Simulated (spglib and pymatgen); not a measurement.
Ce(SiPt)2: a form to analyse

This cell was written in a non-standard basis with a shifted origin.

```
CELL_PARAMETERS angstrom
      2.10352    -6.31058     5.00142
     -6.31058     2.10352     5.00142
      0.00000    -4.20705     0.00000
ATOMIC_POSITIONS crystal
  Ce 0.33671 0.91531 0.16196
  Ce 0.83671 0.41531 0.16196
  Pt 0.71171 0.04031 0.16196
  Pt 0.96171 0.79031 0.16196
  Pt 0.46171 0.29031 0.16196
  Pt 0.21171 0.54031 0.16196
  Si 0.26368 0.22430 0.92600
  Si 0.90974 0.10632 0.39792
  Si 0.76368 0.72430 0.92600
  Si 0.40974 0.60632 0.39792
```

Question: Find the space group, the conventional cell and the occupied Wyckoff positions.

Answer: Tetragonal, point group 4/mmm, Pearson symbol tI10; the primitive cell holds 5 atoms. Sites, in one of the equivalent choices of origin:

Space group I4/mmm (No. 139); a = b = 4.207 Å, c = 10.003 Å, α = β = γ = 90.00°

```csv
atom,site,symmetry,x,y,z
Ce,2a,4/mmm,0.0000,0.0000,0.0000
Si,4e,4mm,0.0000,0.0000,0.3820
Pt,4d,-4m2,0.0000,0.5000,0.2500
```

Structure: Materials Project mp-5734, relaxed with DFT. (spglib and pymatgen; tolerance 0.01 Å.)
